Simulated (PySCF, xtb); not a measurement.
GeBr4, SMILES [Br][Ge]([Br])([Br])[Br].

GFN2-xTB (xtb 6.7.1) at its own geometry gives an orbital gap of 3.15 eV and a dipole moment of 0.00 D.

The structure is a stationary point at B3LYP-D3(BJ)/def2-SVP. The isomer is the one that the SMILES or the coordinates give; other isomers of the formula were not compared.

**Question.** What does PySCF with ωB97X/def2-TZVP give? (Estimate from the structure and the level; the computed values follow.)

**Answer.** gap 10.02 eV (levels -11.15 and -1.12 eV), dipole 0.00 D.
